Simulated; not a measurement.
An input for the program (MgO (Fm-3m)):

```yaml
crystal:
  lattice:
    - [0.0, 2.0970013927, 2.0970013927]
    - [2.0970013927, 0.0, 2.0970013927]
    - [2.0970013927, 2.0970013927, 0.0]
  atoms:
    - { symbol: Mg, position: [0.0, 0.0, 0.0] }
    - { symbol: O, position: [0.5, 0.5, 0.5] }
kpoints:
  mp_grid: { grid: [12, 12, 12] }
hamiltonian:
  xc: pbe
  pseudopotentials: { kind: paw, paw: { folder: soft_1 } }
scf:
  occupations: { method: fixed }
gw:
  n_empty_bands: 29
  ecut_chi: 150
  qp_bands: [v1, c1]
  qp_kpoints: []
  bse:
    transition_bands: [v3, c2]
    qp_source: scissors
    spin: singlet
    broadening: 0.15
    e_max: 13
    de: 0.1
    n_excitons: 12
    scissors: 2.424
```

```sh
dft run input.yaml --threads 3 --pin off --max-ram 92160MiB --backend cuda --events-out ev --progress --plain --runs-dir out --devices 1 --max-vram 13GiB
```

Question: Estimate wall time and host memory on 1 × NVIDIA H100 80GB HBM3 (shared by 6 runs) with 3 threads of AMD EPYC 7R13 (Zen 3), shared host.

It took 49 s; on shared hardware allow 24 s to 98 s. Peak host memory was 1.3 GiB. The sizes that set the cost: 339 plane waves a state, 72 irreducible k points, 37 bands summed, 65 plane waves in the screening, 10374 rows in the electron-hole matrix and 6 SCF cycles.

The kernel grows as the square of the matrix size, and full diagonalisation as its cube.

[Paths, hosts, dates, memory and timing lines, banners, echoed tables and standing remarks are left out of the program output.]

[Logs are printed without paths, hosts, clocks, repeated set-up lines and the standing remarks that a program may print on its own settings, such as how far it seeks lower states.]

[Runs of the session that timed out or met a known fault of the program may be left out.]

[Cells called generated may have been cut or substituted from an entry of the Crystallography Open Database or the Materials Project.]

[Hosts, paths, dates, database ids (printed as entryN), source tags and the programs' standing remarks are cut or masked in the printed files.]
